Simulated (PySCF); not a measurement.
C2H11FSi3, SMILES F[C@@H]([SiH3])[SiH2]C[SiH3]. Atoms are numbered in the order given.

```xyz
17

F     -2.0626     1.8909    -0.0029
C     -1.5080     0.6193     0.2724
Si    -2.3660    -0.6380    -0.8719
Si     0.3852     0.7666     0.0923
C      1.2127    -0.8762     0.5092
Si     3.1010    -0.8770     0.4388
H     -1.7471     0.3638     1.3230
H     -2.0274    -0.3352    -2.2903
H     -3.8415    -0.5645    -0.6846
H     -1.8862    -2.0108    -0.5331
H      0.8598     1.8427     1.0086
H      0.6933     1.1607    -1.3117
H      0.8412    -1.6504    -0.1848
H      0.9036    -1.1850     1.5237
H      3.5638    -0.4985    -0.9283
H      3.6521     0.1070     1.4158
H      3.6400    -2.2293     0.7681
```

Geometry: B3LYP-D3(BJ)/def2-SVP. The structure was generated by enumeration; whether it is a known compound was not checked. The values are those of a single conformer.

The numbers are results of PBE/pcSseg-1 (PySCF), not measurements.

GIAO shieldings, no solvent; atoms listed in one row are averaged. δ = σ(ref) − σ: ¹⁹F against CFCl3 (σ = 133.6 ppm); ¹³C against TMS (σ = 182.0 ppm); ²⁹Si against TMS (σ = 335.4 ppm); ¹H against TMS (σ = 31.49 ppm), references at their B3LYP-D3(BJ)/def2-TZVP geometries, non-relativistic.

Computed chemical shifts:
| nucleus | atoms | count | δ (ppm) |
|---|---|---|---|
| ¹⁹F | F1 | 1 | -312.7 |
| ¹³C | C2 | 1 | 85.1 |
| ¹³C | C5 | 1 | -10.9 |
| ²⁹Si | Si4 | 1 | -36.6 |
| ²⁹Si | Si6 | 1 | -71.0 |
| ²⁹Si | Si3 | 1 | -73.3 |
| ¹H | H7 | 1 | 5.40 |
| ¹H | H11 | 1 | 4.75 |
| ¹H | H12 | 1 | 4.51 |
| ¹H | H8, H9, H10 | 3 | 4.37 |
| ¹H | H15, H16, H17 | 3 | 4.34 |
| ¹H | H13, H14 | 2 | 0.02 |
